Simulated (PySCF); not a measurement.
PySCF input:

```python
from pyscf import gto, scf, dft

mol = gto.M(
    atom='''
    C     0.41466782    0.50158874    0.00509006
    C     0.07856360   -0.84556659   -0.00881808
    O     0.64057280    1.63119465    0.01676927
    O    -1.12649914   -1.18078062   -0.01193652
    H     0.92802219   -1.53944518   -0.01629389
    ''',
    basis='def2-tzvpd',
    charge=0,
    spin=1,
    verbose=4,
)

mf = dft.UKS(mol, xc='tpss').density_fit(auxbasis='def2-universal-jkfit')
mf.grids.level = 3
mf.conv_tol = 1e-9
mf.max_cycle = 100
mf.max_memory = 1500
mf.kernel()
if not mf.converged:
    mf = mf.newton()
    mf.kernel(mf.make_rdm1())
for _ in range(2):
    mo, _, stable, _ = mf.stability(return_status=True)
    if stable:
        break
    mf.kernel(mf.make_rdm1(mo, mf.mo_occ))
mf.analyze()
```

Q: What final total energy does it print?

A: -227.31448 Eh (TPSS/def2-TZVPD).

It need not be the lowest isomer of its formula.
